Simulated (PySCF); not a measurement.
B(H)(Br)(Et) (C2H6BBr), SMILES BrBCC.

The structure is a stationary point at PBE0-D3(BJ)/def2-SVP. One conformer was computed; it need not be the lowest.

These are TDA-PBE/def2-SVPD (PySCF) values and carry that method's errors.

Vertical excitations. Isolated molecule, no solvent.

```csv
state,energy (eV),λ (nm),f,main pairs
S1,4.36,284,0.000,HOMO→LUMO 100 %
S2,5.89,211,0.002,HOMO−2→LUMO 92 %
S3,5.95,208,0.103,"HOMO−1→LUMO 70 %, HOMO−3→LUMO 21 %"
S4,6.17,201,0.060,"HOMO−3→LUMO 70 %, HOMO−1→LUMO 18 %"
S5,6.64,187,0.008,HOMO−4→LUMO 80 %
S6,6.67,186,0.029,HOMO→LUMO+1 89 %
S7,6.94,179,0.031,HOMO→LUMO+2 98 %
S8,7.38,168,0.002,HOMO−5→LUMO 98 %
S9,7.46,166,0.043,HOMO→LUMO+3 98 %
S10,7.62,163,0.029,HOMO−1→LUMO+1 96 %
T1,4.08,304,0,HOMO→LUMO 99 %
T2,4.86,255,0,HOMO−1→LUMO 98 %
T3,5.45,228,0,HOMO−2→LUMO 93 %
T4,5.67,219,0,HOMO−3→LUMO 90 %
```
Triplets are in the Tamm–Dancoff approximation.
